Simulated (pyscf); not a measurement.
Optimised with ωB97X-D3(BJ)/def2-SVP in PySCF.

Question: silyl (SiH₃•) + methylsilane (H₃C–SiH₃) → H₃Si–CH₂–SiH₃ + H atom (H•)
Surface: doublet. Broken: C–H. Formed: C–Si. Give ΔE‡ and ΔE from ωB97M-D3(BJ)/def2-TZVP, relative to the separated reactants.

Answer: ΔE‡ = 172.5 kJ/mol, ΔE = +67.8 kJ/mol. Zero-point energy shifts the barrier by -7.7 kJ/mol. It is a substitution at C, with an imaginary mode of 1314i cm⁻¹. This is the saddle that the search found; another between the same sides may lie lower. The angle at the attacked C is 179°.
